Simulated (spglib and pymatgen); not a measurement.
Space group C2/c (No. 15); a = 13.0589 Å, b = 7.5425 Å, c = 13.0620 Å, α = γ = 90.00°, β = 109.81°

```tsv
atom	site	symmetry	x	y	z
Ta	4d	-1	0.2500	0.2500	0.5000
Ta	4b	-1	0.0000	0.5000	0.0000
Ta	4a	-1	0.0000	0.0000	0.0000
Ta	4e	2	0.0000	0.2525	0.2500
Tl	8f	1	0.2611	0.0684	0.2415
Tl	4c	-1	0.2500	0.2500	0.0000
Tl	4e	2	0.0000	0.2363	0.7500
O	8f	1	0.1555	0.2540	0.3446
O	8f	1	0.1544	0.0658	0.5287
O	8f	1	0.1570	0.5639	0.0341
O	8f	1	0.0287	0.4344	0.1543
O	8f	1	0.4698	0.2501	0.0302
O	8f	1	0.0338	0.0641	0.1570
```

Primitive lattice vectors (Å):
```
 6.5295  -3.7713   0.0000
 6.5295   3.7713   0.0000
-4.4268   0.0000  12.2890
```

Question: Compute the reciprocal basis b1, b2, b3 (a_i·b_j = 2π δ_ij).

Answer: rows in 1/Å:
```
 0.4811  -0.8330   0.1733
 0.4811   0.8330   0.1733
 0.0000   0.0000   0.5113
```

Zone volume 0.4099 Å⁻³.

Question: How many irreducible k-points remain of a Γ-centred 8×8×4 mesh, with time reversal?

Answer: 78 of 256.

Coordinates from mp-676262 of the Materials Project (computed, not measured). Analysis: spglib and pymatgen, 0.01 Å.
